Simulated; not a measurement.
H4AlSi, SMILES `[AlH-][SiH3]` (excited triplet) (charge -1, multiplicity 3). This triplet is an excited state, 0.61 eV above the relaxed singlet at the level frozen-core CCSD(T)/aug-cc-pVTZ // B3LYP-D3(BJ)/def2-TZVPD.

Cartesian coordinates (Å):
SMILES: [AlH-][SiH3]
```xyz
6

Al     1.7018    -0.5289    -0.4957
Si    -0.6528    -0.0199    -0.0181
H      2.8754     0.2900     0.2703
H     -1.1741     1.3699    -0.3099
H     -1.1759    -0.2261     1.3862
H     -1.5744    -0.8850    -0.8328
```
Charge -1, spin multiplicity 3.

Problem. Give the natural occupations of the active orbitals, the CASSCF energy and the corrected energy for frozen-core fic-MRCISD+Q@CASSCF(12e,12o)/aug-cc-pVTZ // B3LYP-D3(BJ)/def2-TZVPD.

Solution. 
```json
{
 "natural_occupations": "1.99, 1.98, 1.98, 1.98, 1.97, 1.00, 1.00, 0.03, 0.02, 0.02, 0.02, 0.01",
 "CASSCF energy": "-533.2322 Ha",
 "corrected_energy": "-533.4219 Ha",
 "weight_of_the_reference": "0.908"
}
```
